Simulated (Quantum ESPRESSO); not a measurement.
A user runs Quantum ESPRESSO on Co (P6_3/mmc, 2 atoms in the cell) and asks whether the run is sound. The aim is a self-consistent single point with DFT, LDA (PZ), plane waves, PSlibrary ultrasoft (LDA) pseudopotentials.

This input was run:

```fortran
&control
 calculation = 'scf'
 prefix = 'co'
 outdir = './tmp/'
 pseudo_dir = './'
 verbosity = 'high'
 tprnfor = .true.
 tstress = .true.
/
&system
 ibrav = 0
 nat = 2
 ntyp = 1
 ecutwfc = 28
 ecutrho = 168
 occupations = 'smearing'
 smearing = 'mp'
 degauss = 0.0073499
 nspin = 2
 starting_magnetization(1) = 0.333
/
&electrons
 conv_thr = 1.0d-10
 mixing_beta = 0.3
/
ATOMIC_SPECIES
Co    58.9332  Co.pz-n-rrkjus_psl.1.0.0.UPF
CELL_PARAMETERS angstrom
   2.5197100750     0.0000000000     0.0000000000
  -1.2598550375     2.1821329351     0.0000000000
   0.0000000000     0.0000000000     4.0987480000
ATOMIC_POSITIONS angstrom
Co    0.0000000000    1.4547552901    1.0246870000
Co    1.2598550375    0.7273776450    3.0740610000
K_POINTS automatic
15 15 8  1 1 1
```

Log, with long lists cut:

```
     file Co.pz-n-rrkjus_psl.1.0.0.UPF: wavefunction(s)  3D renormalized
     Message from routine setup:
     using ibrav=0 with symmetry is DISCOURAGED, use correct ibrav instead
     G-vector sticks info
     --------------------
   [... lines left out ...]

   Cartesian axes

     site n.     atom                  positions (alat units)
         1        Co     tau(   1) = (   0.0000000   0.5773503   0.4066686  )
         2        Co     tau(   2) = (   0.5000000   0.2886751   1.2200058  )

   Crystallographic axes

     site n.     atom                  positions (cryst. coord.)
         1        Co     tau(   1) = (  0.3333333  0.6666667  0.2500000  )
         2        Co     tau(   2) = (  0.6666667  0.3333333  0.7500000  )

     number of k points=   256  Methfessel-Paxton smearing, width (Ry)=  0.0073
                       cart. coord. in units 2pi/alat
        k(    1) = (   0.0333333   0.0577350   0.0384219), wk =   0.0022222
        k(    2) = (   0.0333333   0.0577350   0.1152658), wk =   0.0022222
        k(    3) = (   0.0333333   0.0577350   0.1921097), wk =   0.0022222
   [... 253 lines left out ...]

     Dense  grid:     5599 G-vectors     FFT dimensions: (  20,  20,  32)

     Smooth grid:     3015 G-vectors     FFT dimensions: (  18,  18,  30)

     Initial potential from superposition of free atoms

     starting charge      17.9996, renormalised to      18.0000
     Self-consistent Calculation

     iteration #  1     ecut=    28.00 Ry     beta= 0.30

---- Real-time Memory Report at c_bands before calling an iterative solver
            86 MiB given to the printing process from OS
            50 MiB allocation reported by mallinfo(arena+hblkhd)
------------------

     Threshold (ethr) on eigenvalues was too large:
     Diagonalizing with lowered threshold

---- Real-time Memory Report at c_bands before calling an iterative solver
           102 MiB given to the printing process from OS
   [... lines left out ...]

     total magnetization       =     3.20 Bohr mag/cell
     absolute magnetization    =     3.43 Bohr mag/cell

     iteration # 14     ecut=    28.00 Ry     beta= 0.30

---- Real-time Memory Report at c_bands before calling an iterative solver
           104 MiB given to the printing process from OS
            68 MiB allocation reported by mallinfo(arena+hblkhd)
------------------

     Magnetic moment per site  (integrated on atomic sphere of radius R)
     atom   1 (R=0.411)  charge=  7.6603  magn=  1.6526
     atom   2 (R=0.411)  charge=  7.6603  magn=  1.6526
     End of self-consistent calculation

     the Fermi energy is    12.7477 ev

!    total energy              =    -151.71906895 Ry
     estimated scf accuracy    <          5.8E-11 Ry
     smearing contrib. (-TS)   =      -0.00007563 Ry
     internal energy E=F+TS    =    -151.71899332 Ry

     total magnetization       =     3.20 Bohr mag/cell
     absolute magnetization    =     3.43 Bohr mag/cell

     convergence has been achieved in  14 iterations

     Forces acting on atoms (cartesian axes, Ry/au):

     atom    1 type  1   force =     0.00000000   -0.00000000    0.00000000
     atom    2 type  1   force =     0.00000000    0.00000000    0.00000000

     Total force =     0.000000     Total SCF correction =     0.000000

          total   stress  (Ry/bohr**3)                   (kbar)     P=     -681.34
  -0.00457553   0.00000000  -0.00000000         -673.08        0.00       -0.00
   0.00000000  -0.00457553   0.00000000            0.00     -673.08        0.00
   0.00000000   0.00000000  -0.00474385            0.00        0.00     -697.85

   JOB DONE.
```

### Question
Is this run sound? If not, what is wrong?

### Answer
The run is not sound. The fault is an energy in the wrong unit. A bare number is read in the key's own unit, and eV, Ry (13.6 eV) and Ha (27.2 eV) lie far apart, so the setting ends up far from the one that was meant. To fix it, convert the value to the unit that the key expects. The run converged in 14 iterations without an error; against the sound input the free energy rises by 391 meV/atom, the pressure goes from -24.49 to -68.13 GPa and the size of the net moment moves little (1.61 to 1.60 μB/atom).

The sound input it was made from differs as follows (other fixes are possible):
```diff
- ecutwfc = 28
- ecutrho = 168
+ ecutwfc = 55
+ ecutrho = 330
```

With that input, the run converged in 16 iterations: free energy E − TS -2065.0242 eV; Fermi level (on the code's own zero) 12.83 eV; pressure -24.49 GPa; size of the cell's spin moment 3.22 μB; site moments (μB, in the program's spheres or projections) Co 1.67, Co 1.67 (DFT, LDA (PZ), plane waves, PSlibrary ultrasoft (LDA) pseudopotentials).

On the sound input: the starting cell comes from a database of computed structures (which also holds hypothetical and non-ambient phases and stackings), without a prior relaxation at this level. Its lattice was rescaled by a random factor within 2.5 % of one. The magnetic order is the one reached from the typed start; others were not searched systematically. With a pressure of about -24 GPa the cell is away from its equilibrium volume at this level.
